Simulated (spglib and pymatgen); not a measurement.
Space group Pnma (No. 62); a = 6.065 Å, b = 4.124 Å, c = 14.655 Å, α = β = γ = 90.00°

| atom | site | symmetry | x | y | z |
|---|---|---|---|---|---|
| Ca | 4c | .m. | 0.3697 | 0.2500 | 0.3346 |
| Ca | 4c | .m. | 0.1334 | 0.2500 | 0.5914 |
| Cu | 4c | .m. | 0.1023 | 0.2500 | 0.9854 |

Q: Describe the stacking of atomic layers parallel to (001) and the surface mesh of an ideal cut.

A: Surface mesh 4.124 Å × 6.065 Å, angle 90.0°, area 25.01 Å². The stacking repeats (up to a lateral shift) every 14.655 Å. Layers (atoms within 0.1 Å grouped), per mesh:

| layer | height (Å) | atoms | gap to next (Å) |
|---|---|---|---|
| 1 | 0.00 | Ca | 1.09 |
| 2 | 1.09 | Ca | 1.12 |
| 3 | 2.21 | Cu | 0.43 |
| 4 | 2.64 | Cu | 1.12 |
| 5 | 3.76 | Ca | 1.09 |
| 6 | 4.85 | Ca | 2.48 |
| 7 | 7.33 | Ca | 1.09 |
| 8 | 8.41 | Ca | 1.12 |
| 9 | 9.54 | Cu | 0.43 |
| 10 | 9.97 | Cu | 1.12 |
| 11 | 11.09 | Ca | 1.09 |
| 12 | 12.18 | Ca | 2.48 |

Coordinates from mp-12614 of the Materials Project (computed, not measured). By spglib and pymatgen, symprec 0.01 Å.
